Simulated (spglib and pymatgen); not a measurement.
# PdAuO2 structure problem

```yaml
crystal:
  lattice:
    - [6.22633, -1.52306, 0.00000]
    - [6.22633, 1.52306, 0.00000]
    - [-1.97455, 0.00000, 5.85558]
  atoms:
    - { symbol: Pd, position: [0.00000, 0.00000, 0.50000] }
    - { symbol: Pd, position: [0.50000, 0.50000, 0.00000] }
    - { symbol: Au, position: [0.73323, 0.73323, 0.78524] }
    - { symbol: Au, position: [0.26677, 0.26677, 0.21476] }
    - { symbol: O, position: [0.43954, 0.43954, 0.27496] }
    - { symbol: O, position: [0.56046, 0.56046, 0.72504] }
    - { symbol: O, position: [0.09955, 0.09955, 0.16434] }
    - { symbol: O, position: [0.90045, 0.90045, 0.83566] }
```

Give it as an XYZ file.


```xyz
8
Lattice="6.2263 -1.5231 0.0000 6.2263 1.5231 0.0000 -1.9745 0.0000 5.8556" Properties=species:S:1:pos:R:3 pbc="T T T"
Pd    -0.9873     0.0000     2.9278
Pd     6.2263     0.0000     0.0000
Au     7.5802     0.0000     4.5980
Au     2.8979     0.0000     1.2575
O      4.9305     0.0000     1.6101
O      5.5476     0.0000     4.2455
O      0.9152     0.0000     0.9623
O      9.5630     0.0000     4.8933
```

Coordinates from mp-997090 of the Materials Project (computed, not measured). Worked out with spglib and pymatgen to 0.01 Å.
